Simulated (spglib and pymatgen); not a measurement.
Simulated powder pattern, Fe Kα, λ = 1.93735 Å (kinematic, ideal powder, no thermal factors, no anomalous dispersion; the 14 strongest lines at most, above 1 %, up to 2θ = 90°):

| 2θ (°) | I/Imax (%) |
|---|---|
| 22.19 | 1.5 |
| 25.68 | 6.6 |
| 36.63 | 38 |
| 43.25 | 5.1 |
| 45.27 | 100 |
| 52.77 | 65 |
| 57.93 | 13 |
| 59.59 | 7.3 |
| 65.96 | 9.7 |
| 70.53 | 9.4 |
| 77.88 | 38 |
| 83.62 | 5.3 |
| 89.29 | 13 |

**Question.** To which candidate does the pattern belong?
A. Mn(GaSe2)2, I-42m (No. 121), a = b = 5.4674 Å, c = 11.6669 Å, α = β = γ = 90.00°
B. Tb2MnGa6, Fm-3m (No. 225), a = b = c = 8.7183 Å, α = β = γ = 90.00°
C. TbGaAu, C2/m (No. 12), a = 10.4444 Å, b = 4.4594 Å, c = 7.1469 Å, α = γ = 90.00°, β = 131.77°
D. Tb(MnAl2)4, I4/mmm (No. 139), a = b = 8.7887 Å, c = 5.1509 Å, α = β = γ = 90.00°

**Answer.** B, Tb2MnGa6, Fm-3m (No. 225), a = b = c = 8.7183 Å, α = β = γ = 90.00°

Other candidates: Mn(GaSe2)2, DFT-relaxed, Materials Project mp-1078002; TbGaAu, DFT-relaxed, Materials Project mp-1217530; Tb(MnAl2)4, DFT-relaxed, Materials Project mp-1104796.

Coordinates from mp-1087513 of the Materials Project (computed, not measured). Worked out with spglib and pymatgen to 0.01 Å.
